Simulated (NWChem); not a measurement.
CH₃ClO₃Si; SMILES O[Si]1(Cl)OCO1

```xyz
9

O      1.8876    -0.3875     0.0000
Si     0.2997    -0.0236     0.0000
Cl    -0.6518    -1.8143     0.0000
O     -0.2693     1.1082    -1.1006
C     -0.7224     1.8874     0.0000
O     -0.2693     1.1082     1.1006
H      2.5054     0.3513     0.0000
H     -0.2550     2.8881     0.0000
H     -1.8227     1.9779     0.0000
```
Atoms are numbered in this order, from 1.

All runs: NWChem. Pople sets run with spherical d functions. Medium grid unless said otherwise, to which SCAN and Minnesota functionals are sensitive. All runs use the structure optimised with PBE0/def2-SVP.

Q: Order these by “orbital gap (eV)”, lowest first: M06/6-31G*; LC-BLYP (range parameter 0.33 per bohr)/6-31G*; LC-wPBE (HJS exchange hole, range parameter 0.4 per bohr)/6-31G*; M06-2X/6-31G*; PBE/6-31G*.

A: PBE/6-31G* (6.36), M06/6-31G* (8.99), M06-2X/6-31G* (11.50), LC-BLYP (range parameter 0.33 per bohr)/6-31G* (13.15), LC-wPBE (HJS exchange hole, range parameter 0.4 per bohr)/6-31G* (14.30)
